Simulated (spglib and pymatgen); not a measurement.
Ca2NdTaO6: a form to analyse

Ca2NdTaO6: monoclinic, a = 5.6593 Å, b = 5.9360 Å, c = 9.9524 Å, α = 90.00°, β = 124.44°, γ = 90.00°.

Task: Compute d for (2 -2 1) and (2 -2 3) and their interplanar angle.

Result: d(2 -2 1) = 1.642 Å, d(2 -2 3) = 1.283 Å, angle between normals 14.5°; both lie in the zone [-1 -1 0].

Task: Compute d for (-1 3 1) and (-2 2 1) and their interplanar angle.

Result: d(-1 3 1) = 1.868 Å, d(-2 2 1) = 1.988 Å, angle between normals 30.2°; both lie in the zone [1 -1 4].

Task: Compute d for (113) and (203) and their interplanar angle.

Result: d(113) = 1.837 Å, d(203) = 1.422 Å, angle between normals 20.6°; both lie in the zone [3 3 -2].

Structure: Materials Project mp-1227405, relaxed with DFT. (spglib and pymatgen; tolerance 0.01 Å.)
